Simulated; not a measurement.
Defect migration in In2Si2O7 (C2/m): interstitial Li, charge state +1. All values below come from PBE, PAW (plane waves to 420 eV).

Cell of 88 host sites held at the relaxed PBE lattice; the Γ point alone; Fermi-Dirac width 0.01 eV, spin-restricted; finite-size errors left in. Static, classical nuclei. The charge state is imposed; whether it is stable for some Fermi level was not computed. Sites that were not tried may lie lower.

One image of a converged migration path:

```xyz
89
Lattice="13.4404 0.0000 -0.0147 0.0000 8.7453 0.0000 -2.1269 0.0000 9.2850" Properties=species:S:1:pos:R:3 pbc="T T T"
In     3.3808     1.6832    -0.0156
In     2.3224     1.6863     4.6171
In    10.0669     1.6871    -0.0298
In     8.9993     1.6782     4.6172
In     3.3743     7.0523    -0.0244
In     2.4042     7.0031     4.6337
In    10.0600     7.0552    -0.0461
In     8.9960     7.0827     4.6366
Si     1.0616     0.0215     1.8047
Si    -0.0605    -0.0130     6.5738
Si     7.7595    -0.0086     1.8749
Si     6.6801     0.0010     6.5207
Si     4.6211    -0.0088     2.7237
Si     3.5405    -0.0074     7.3633
Si    11.2968     0.0151     2.6817
Si    10.2442     0.0135     7.3788
O      4.3313     7.3746     3.6146
O      3.2425     7.3764     8.2480
O     11.1141     7.4292     3.6413
O      9.9471     7.3843     8.2400
O      1.3576     1.4047     0.9953
O      0.2264     1.2529     5.5346
O      8.0637     1.3576     1.0065
O      6.9892     1.3505     5.6234
O      1.3266     7.4089     0.9385
O      0.2007     7.3912     5.6237
O      8.0541     7.3792     0.9897
O      6.9988     7.3828     5.6448
O      4.2908     1.3449     3.6101
O      3.2402     1.3527     8.2536
O     11.0253     1.3753     3.5696
O      9.9515     1.3730     8.2642
O     -0.5292     0.0306     2.2966
O     -1.6105     0.0291     7.0203
O      6.1855     0.0074     2.3000
O      5.1062    -0.0001     6.9285
O      3.7476    -0.0119     1.3302
O      2.7081    -0.0233     5.9331
O     10.5045    -0.0118     1.2676
O      9.4634     0.0119     5.9355
O      1.7632    -0.0379     3.3123
O      0.8118     0.0009     7.9461
O      8.6017    -0.0139     3.2900
O      7.5097     0.0041     7.9353
In    -0.0220     6.0506    -0.0244
In    -1.1472     5.9541     4.7064
In     6.7162     6.0397    -0.0129
In     5.6933     6.0271     4.6305
In    -0.0119     2.7204    -0.0099
In    -1.0873     2.6957     4.6228
In     6.7134     2.6841     0.0076
In     5.6560     2.6859     4.6202
Si     4.3921     4.3811     1.8964
Si     3.3524     4.3486     6.5434
Si    11.1130     4.3816     1.8718
Si    10.0220     4.3463     6.5329
Si     1.2495     4.4071     2.7472
Si     0.2109     4.3651     7.3843
Si     7.9789     4.3735     2.7277
Si     6.8891     4.3502     7.3786
O      0.9635     3.0393     3.6399
O     -0.0932     3.0049     8.2582
O      7.6732     3.0127     3.6100
O      6.5805     2.9953     8.2624
O      4.7055     5.7342     1.0037
O      3.6905     5.7080     5.6671
O     11.4163     5.7474     0.9976
O     10.3111     5.7162     5.6457
O      4.6853     3.0138     1.0187
O      3.6441     2.9898     5.6554
O     11.4167     3.0210     0.9923
O     10.3503     3.0047     5.6313
O      0.9380     5.7810     3.6317
O     -0.1085     5.7372     8.2401
O      7.6783     5.7347     3.6159
O      6.5935     5.7212     8.2469
O      2.8253     4.4339     2.3405
O      1.7719     4.3830     6.9305
O      9.5518     4.3906     2.3178
O      8.4666     4.3262     6.9784
O      0.4360     4.3959     1.3194
O     -0.6298     4.3247     5.9721
O      7.1532     4.3698     1.3117
O      6.0865     4.3498     5.9498
O      5.2210     4.3652     3.3129
O      4.1541     4.3506     7.9688
O     11.9460     4.3669     3.2942
O     10.8748     4.3744     7.9352
Li     0.0629    -0.4007     4.0254
```
Cell charge +1.

Task: Which atoms (counted from 1) feel the largest forces?

Result: 
```
atom  element     Fx     Fy  Fz (eV/Å)
----  -------  -----  -----  ---------
89         Li  -0.04   0.52       0.26
22          O  -0.04  -0.09      -0.08
46         In   0.06   0.02      -0.07
```
